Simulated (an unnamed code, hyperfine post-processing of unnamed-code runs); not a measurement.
# LiNiP3O9: paramagnetic NMR shifts, part 2 of 2

Wanted: contact shifts and dipolar anisotropies of 7Li, 31P and 17O in paramagnetic LiNiP3O9 at 320 K.

DFT, r2SCAN, plane-wave PAW, default files, collinear spin, scalar-relativistic.

So far. Step 2 (Saturated spin state): Spin density in the ac plane at fractional y = 0.285, with atoms of P and O within 0.2 Å of it.

### Step 3. Spin flips

Above the ordering point the moments are not free: their couplings set the Weiss constant, which scales every shift. Reversing one ion measures these couplings, and shows at once how much of each shift that ion sends.

File input.yaml:

```yaml
crystal:
  lattice:
    - [6.4198002145, 0.0, 0.0]
    - [-3.2099001072, 5.5597100729, 0.0]
    - [0.0, 0.0, 9.6595420005]
  atoms:
    - { symbol: Ni, position: [0.0, 0.0, 0.0], spin: -1.7 }
    - { symbol: Ni, position: [0.0, 0.0, 0.5], spin: 1.7 }
    - { symbol: P, position: [0.3834029895, 0.0885576658, 0.2500322074] }
    - { symbol: P, position: [0.3834029895, 0.2948453236, 0.7499677926] }
    - { symbol: P, position: [0.9114423342, 0.6165970105, 0.7499677926] }
    - { symbol: P, position: [0.7051546764, 0.6165970105, 0.2500322074] }
    - { symbol: P, position: [0.9114423342, 0.2948453236, 0.2500322074] }
    - { symbol: P, position: [0.7051546764, 0.0885576658, 0.7499677926] }
    - { symbol: O, position: [0.2610853022, 0.9759884319, 0.1165474173] }
    - { symbol: O, position: [0.2610812017, 0.9759908353, 0.3835170237] }
    - { symbol: O, position: [0.2610853022, 0.2850968703, 0.8834525827] }
    - { symbol: O, position: [0.2610812017, 0.2850903664, 0.6164829763] }
    - { symbol: O, position: [0.0240091647, 0.7389187983, 0.6164829763] }
    - { symbol: O, position: [0.0240115681, 0.7389146978, 0.8834525827] }
    - { symbol: O, position: [0.7149096336, 0.7389187983, 0.3835170237] }
    - { symbol: O, position: [0.7149031297, 0.7389146978, 0.1165474173] }
    - { symbol: O, position: [0.0240115681, 0.2850968703, 0.1165474173] }
    - { symbol: O, position: [0.0240091647, 0.2850903664, 0.3835170237] }
    - { symbol: O, position: [0.7149096336, 0.9759908353, 0.6164829763] }
    - { symbol: O, position: [0.7149031297, 0.9759884319, 0.8834525827] }
    - { symbol: O, position: [0.6342074994, 0.5398339672, 0.7499723081] }
    - { symbol: O, position: [0.4601660328, 0.3657925006, 0.2500276919] }
    - { symbol: O, position: [0.6342074994, 0.0943735322, 0.2500276919] }
    - { symbol: O, position: [0.4601660328, 0.0943735322, 0.7499723081] }
    - { symbol: O, position: [0.9056264678, 0.3657925006, 0.7499723081] }
    - { symbol: O, position: [0.9056264678, 0.5398339672, 0.2500276919] }
    - { symbol: Li, position: [0.3333333333, 0.6666666667, 0.0] }
    - { symbol: Li, position: [0.3333333333, 0.6666666667, 0.5] }
magnetization:
  spin_polarized: true
kpoints:
  mp_grid: { grid: [4, 4, 3] }
scf:
  lower_state_search: "off"
  occupations: { method: fermi_dirac, width: 0.02 }
hamiltonian:
  xc: r2scan
output:
  efg:
    contact_densities: true
    quadrupole_moments_barn: { Ni: 0.162, O: -0.02558, Li: -0.0401 }
  forces: false
```

Command:

```sh
dft run input.yaml --threads 4 --pin off --max-ram 16384MiB --backend cpu --events-out ev --progress --plain --runs-dir out
```

The program printed:

```text
[a pick of lines, long numbers rounded; other set-up, energy and force rows are left out]
[...]
atom   1  Ni V_zz =    +0.168973   η = 0.0000   by run symmetry: allowed   C_q = +0.6619 MHz
[...]
atom   2  Ni V_zz =    +0.169791   η = 0.0000   by run symmetry: allowed   C_q = +0.6651 MHz
[...]
atom   3  P  V_zz =    -7.499811   η = 0.9528   by run symmetry: allowed
[...]
atom   4  P  V_zz =    -7.499811   η = 0.9528   by run symmetry: allowed
[...]
atom   5  P  V_zz =    -7.499811   η = 0.9528   by run symmetry: allowed
[...]
atom   6  P  V_zz =    -7.499811   η = 0.9528   by run symmetry: allowed
[...]
atom   7  P  V_zz =    -7.499811   η = 0.9528   by run symmetry: allowed
[...]
atom   8  P  V_zz =    -7.499811   η = 0.9528   by run symmetry: allowed
[...]
atom   9  O  V_zz =    +8.837012   η = 0.6328   by run symmetry: allowed   C_q = -5.4659 MHz
[...]
atom  12  O  V_zz =    +8.835400   η = 0.6331   by run symmetry: allowed   C_q = -5.4649 MHz
[...]
atom  13  O  V_zz =    +8.835400   η = 0.6331   by run symmetry: allowed   C_q = -5.4649 MHz
[...]
atom  14  O  V_zz =    +8.837012   η = 0.6328   by run symmetry: allowed   C_q = -5.4659 MHz
[...]
atom  15  O  V_zz =    +8.835400   η = 0.6331   by run symmetry: allowed   C_q = -5.4649 MHz
[...]
atom  16  O  V_zz =    +8.837012   η = 0.6328   by run symmetry: allowed   C_q = -5.4659 MHz
[...]
atom  23  O  V_zz =   +14.072476   η = 0.4169   by run symmetry: allowed   C_q = -8.7041 MHz
[...]
atom  24  O  V_zz =   +14.072476   η = 0.4169   by run symmetry: allowed   C_q = -8.7041 MHz
[...]
atom  25  O  V_zz =   +14.072476   η = 0.4169   by run symmetry: allowed   C_q = -8.7041 MHz
[...]
atom  26  O  V_zz =   +14.072476   η = 0.4169   by run symmetry: allowed   C_q = -8.7041 MHz
[...]
atom  27  Li V_zz =    +0.102502   η = 0.0000   by run symmetry: allowed   C_q = -0.0994 MHz
[...]
atom  28  Li V_zz =    +0.102662   η = 0.0000   by run symmetry: allowed   C_q = -0.0995 MHz
[...]
```

It took 78 s on 4 threads of Arm Neoverse V1, shared host; peak memory 2.2 GiB; 5.1 min of CPU time.

The parallel state has -26904.3271 eV at zero smearing. Each flip reverses one ion with all its periodic images. It gives an energy and, by half the change of the contact field, the share of that set of ions in each shift at 320 K (ppm; atoms of one site can get unlike shares):

| atom reversed | energy (eV) | change (meV) | Li | P | O(1) | O(2) |
| --- | --- | --- | --- | --- | --- | --- |
| Ni1 | -26904.3346 | -7.4 | -42 / 0.6 | 2030 | 63 / 12200 | 1010 |

In mean-field theory Θ = ΔE (S + 1) / (6 S k_B): Θ = -29 K. Couplings between an ion and its own images are missing, but in this cell they lie beyond the nearest magnetic neighbours. Θ = 0 is used for the shifts.

### Step 4. Other levels of theory

Spin transfer to the ligands hangs on how far the functional delocalises the open shell, so other levels show how much the fields depend on it.

Contact fields (T) with all moments parallel; times on 4 threads of Arm Neoverse V1, shared host. Each level takes the cutoff that its files ask for.

| level | moment (μB) | time | Li | P | O(1) | O(2) |
| --- | --- | --- | --- | --- | --- | --- |
| r2SCAN | 4.00 | 98 s | -0.0148 | 1.45 | 4.38 | 0.719 |
| PBEsol +U Ni 4 eV | 4.00 | 44 s | -0.00982 | 1.39 | 3.86 | 0.677 |
| PBEsol +U Ni 6.2 eV | 4.00 | 44 s | -0.00801 | 1.24 | 3.40 | 0.583 |

### Step 5. From fields to shifts

The shift is δ = B · g μB (S + 1) / (3 k_B (T − Θ)) with g = 2; at 320 K and Θ = 0 K one tesla gives 2799 ppm. The anisotropy is a sum over point dipoles on the Ni ions, scaled alike; on atoms bound to Ni, spin in their own p shell adds an anisotropy that this leaves out.

| site | nucleus | δ_iso (ppm) | with the calculated Θ | reduced anisotropy (ppm) | asymmetry |
| --- | --- | --- | --- | --- | --- |
| Li | 7Li | -41 | -38 | -227 | 0.00 |
| P | 31P | 4070 | 3730 | -274 | 0.01 |
| O(1) | 17O | 12200 | 11200 | 1080 | 0.16 |
| O(2) | 17O | 2010 | 1850 | -213 | 0.66 |

The reduced anisotropy is δ_zz − δ_iso, with zz the principal value farthest from δ_iso. The Weiss constant adds its own doubt: exchange couplings from semilocal functionals can miss even their sign, and a Θ lower by 100 K would lower every shift by 24 %.

### Step 6. What came out

| Item | Value |
| --- | --- |
| spin of Ni | 1.00 |
| Weiss constant, mean field (rough, not used) | -29 K |
| 7Li contact shift at 320 K, Θ = 0 K | -41 ppm |
| 31P contact shift at 320 K, Θ = 0 K | 4070 ppm |
| 17O contact shift at 320 K, Θ = 0 K | 12200, 2010 ppm |

At 320 K the Ni moments shift 7Li on Li by -41 ppm, 31P on P by 4070 ppm, 17O on O(1) by 12200 ppm and 17O on O(2) by 2010 ppm, scaled with a pure Curie law. No measured Weiss constant is at hand, and the one from single flips is too rough to scale with, so the shifts are given for a pure Curie law; each 30 K of Θ would move them by about 9 %. The calculated Θ of -29 K would multiply them by 0.92. Over the levels shown that keep the moment, the field at Li runs from -0.0148 T (r2SCAN) to -0.00801 T (PBEsol +U Ni 6.2 eV). 1 further run of this session (trial settings, or flips that did not finish) is not shown. The shift of Li is negative: the spin density at the nucleus is opposite to the Ni moments, the mark of spin polarisation outweighing delocalisation. All this holds only well above the ordering temperature and the strongest exchange, neither of which is computed. The orbital (chemical) shift and the pseudocontact shift from g anisotropy are not included. g = 2 is used; Ni²⁺ has g near 2.2, which would raise the shifts by about a tenth. For anions bound to the magnetic ion the point-dipole anisotropy lacks the spin in their own p orbitals, and their lines are broad and relax fast. The dipole sum is for a spherical crystallite; bulk susceptibility, which broadens real lines, and quadrupolar couplings are left out.

[Logs are printed without paths, hosts, clocks, repeated set-up lines and the standing remarks that a program may print on its own settings, such as how far it seeks lower states.]

[Hosts, paths, dates, database ids (printed as entryN), source tags and the programs' standing remarks are cut or masked in the printed files.]
